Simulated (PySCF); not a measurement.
All values below come from ωB97X-D3(BJ)/def2-TZVP // PBE0-D3(BJ)/def2-TZVP in PySCF. Isolated molecules, 0 K electronic values unless said otherwise. 

Reference species (SMILES): `F[Si](F)(F)Cl` (neutral, multiplicity 1).

| Quantity | Value |
|---|---|
| HOMO | -12.99 eV |
| HOMO–LUMO gap | 15.61 eV |

Changed species: `F[Si](F)(F)F` (0 of 4 F replaced by Cl; the reference has 1 of 4 F replaced by Cl).

**Question.** What does the change do to the HOMO and HOMO–LUMO gap?

**Answer.** the HOMO drops by 2.41 eV, to -15.40 eV; the HOMO–LUMO gap rises by 2.45 eV, to 18.06 eV.
